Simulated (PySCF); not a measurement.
Gas-phase reaction: 3 GeF4 + GeCl2 ⇌ 4 GeF3 + Cl2

Computed with PySCF (xtb for GFN2) and rigid-rotor harmonic-oscillator thermochemistry at 1 bar. † marks an energy on the PBE0/def2-TZVP geometry and frequencies; other levels use their own. 6-31G* has spherical d functions here. Open shells (unrestricted): GeF3 (multiplicity 2); the rest are closed-shell singlets. GFN2 has no spin-polarisation term. B3LYP is the form with VWN-RPA correlation. Ge: all electrons, no relativistic terms. GeF3: computed as isolated molecules; such fragments, hydroxides, amides, oligomers or adducts are transient or little studied in the gas.

M06-2X/def2-TZVP† gives ΔH°(298 K) = 775 kJ.

What do B3LYP/6-31G*, PBE0/def2-TZVP, GFN2-xTB give?

B3LYP/6-31G*: 740 kJ; PBE0/def2-TZVP: 739 kJ; GFN2-xTB: 418 kJ. For scale, ΔH°(298 K) is 775 kJ at this level, 763 kJ at ωB97M-V/def2-TZVP†, and runs from 418 to 827 kJ over the 20 levels computed.
